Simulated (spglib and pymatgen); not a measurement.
Space group R3c, hexagonal axes (No. 161); a = b = 8.7335 Å, c = 22.1806 Å, α = β = 90.00°, γ = 120.00°

```json
[
 {"atom": "Ti", "site": "6a", "symmetry": "3.", "x": "0.0000", "y": "0.0000", "z": "0.3586"},
 {"atom": "Nb", "site": "6a", "symmetry": "3.", "x": "0.0000", "y": "0.0000", "z": "0.1400"},
 {"atom": "P", "site": "18b", "symmetry": "1", "x": "0.3879", "y": "0.0477", "z": "0.0841"},
 {"atom": "O", "site": "18b", "symmetry": "1", "x": "0.1968", "y": "0.1675", "z": "0.3065"},
 {"atom": "O", "site": "18b", "symmetry": "1", "x": "0.1698", "y": "0.1967", "z": "0.1938"},
 {"atom": "O", "site": "18b", "symmetry": "1", "x": "0.0301", "y": "0.1966", "z": "0.4078"},
 {"atom": "O", "site": "18b", "symmetry": "1", "x": "0.2010", "y": "0.0285", "z": "0.0915"}
]
```

Question: Do the factor-group analysis of the Γ-point phonons.

Answer: Point group 3m, 34 atoms in the primitive cell, 102 modes. Γ = 17A1 + 17A2 + 34E. Acoustic: A1 + E. IR active: 16A1 + 33E. Raman active: 16A1 + 33E. Silent: 17A2. (Labels as in phonopy's character tables, standard setting.)

Structure: Materials Project mp-1216943, relaxed with DFT. (spglib and pymatgen; tolerance 0.01 Å.)
